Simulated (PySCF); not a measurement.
Gas-phase reaction: 2 SiCl2 + F2 + SiOCl2 = SiOF2 + 2 SiCl3

Method: PySCF energies (xtb for GFN2) plus ideal-gas RRHO corrections (1 bar). † marks an energy on the PBE0/def2-TZVP geometry and frequencies; other levels use their own. MP2 and CCSD(T) freeze the core. 6-31G* has spherical d functions here. Open shells (unrestricted): SiCl3 (multiplicity 2); the rest are closed-shell singlets. GFN2 has no spin-polarisation term. B3LYP is the form with VWN-RPA correlation. SiOCl2, SiOF2: computed as isolated molecules; such fragments, hydroxides, amides, oligomers or adducts are transient or little studied in the gas. MP2 isn't extrapolated to the basis-set limit; its ΔH°(298 K) is -758.3 kJ in def2-SVP and -806.2 kJ in def2-TZVPP. CCSD(T) isn't extrapolated to the basis-set limit; its ΔH°(298 K) is -688.6 kJ in def2-SVP and -744.5 kJ in def2-TZVPP. The harmonic model lacks anharmonicity and excited electronic states, which grow with temperature; levels with a mode under 35 cm⁻¹ are left out.

| level | ΔE electronic, kJ | ΔH°(298 K), kJ | ΔS°(298 K), J/K | ΔG°(1000 K), kJ |
|---|---|---|---|---|
| B3LYP/6-31G* | -698 | -689 | -150 | -542 |
| CCSD(T)/def2-SVP† | -697 | -689 | -150 | -542 |
| GFN2-xTB | -576 | -566 | -142 | -427 |
| MP2/def2-TZVPP† | -814 | -806 | -150 | -659 |
| PBE0/def2-TZVP | -769 | -761 | -150 | -614 |
| r2SCAN/def2-TZVP† | -804 | -796 | -150 | -649 |
| LDA/def2-TZVP† | -757 | -749 | -150 | -602 |
| ωB97M-V/def2-TZVP† | -732 | -724 | -150 | -577 |
| ωB97X-V/def2-TZVP† | -765 | -757 | -150 | -610 |
ΔH° is lowest at MP2/def2-TZVPP† and highest at GFN2-xTB. No reference value is set beside these.
